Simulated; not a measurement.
Complexes with C[SiH3] (SMILES), at minima found by a random search and relaxed with B3LYP-D3(BJ)/def2-TZVP or GFN2-xTB; rigid monomers, counterpoise for basis-set methods; #1 marks a second minimum.

Comparison levels: MP2/CBS(aug-cc-pV(D+d)Z, aug-cc-pV(T+d)Z) + ΔCCSD(T)/aug-cc-pV(D+d)Z for [C-]#[O+] ··· C[SiH3] #1, N#N ··· C[SiH3], Cl ··· C[SiH3] #1, CC ··· C[SiH3]; MP2/CBS(def2-TZVPPD, def2-QZVPPD) + ΔCCSD(T)/def2-SVPD for Br ··· C[SiH3]. Frozen inner cores. CBS: X⁻³ on the correlation energy.

Codes: the unnamed code. Each number belongs to the level named with it.

**Question.** Order [C-]#[O+] ··· C[SiH3] #1, N#N ··· C[SiH3], Cl ··· C[SiH3] #1, CC ··· C[SiH3], Br ··· C[SiH3] by the interaction energy at the comparison level, lowest first.

**Answer.** Cl ··· C[SiH3] #1 (-1.80 kcal/mol), Br ··· C[SiH3] (-1.66 kcal/mol), CC ··· C[SiH3] (-1.55 kcal/mol), [C-]#[O+] ··· C[SiH3] #1 (-1.00 kcal/mol), N#N ··· C[SiH3] (-0.81 kcal/mol)
